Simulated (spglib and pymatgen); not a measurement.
Nd₅Ge₃C: hexagonal, a = 8.8488 Å, b = 8.8488 Å, c = 6.7614 Å, α = 90.00°, β = 90.00°, γ = 120.00°.

Q: Compute d for (023) and (231) and their interplanar angle.

A: d(023) = 1.943 Å, d(231) = 1.701 Å, angle between normals 48.1°; both lie in the zone [-7 6 -4].

Q: Give the spacings of the planes (302) and (201) and the angle between them.

A: d(302) = 2.038 Å, d(201) = 3.334 Å, angle between normals 7.5°; both lie in the zone [010].

Q: Compute d for (2 0 -1) and (-2 1 1) and their interplanar angle.

A: d(2 0 -1) = 3.334 Å, d(-2 1 1) = 3.702 Å, angle between normals 154.2°; both lie in the zone [102].

Structure: Materials Project mp-1188470, relaxed with DFT. (spglib and pymatgen; tolerance 0.01 Å.)
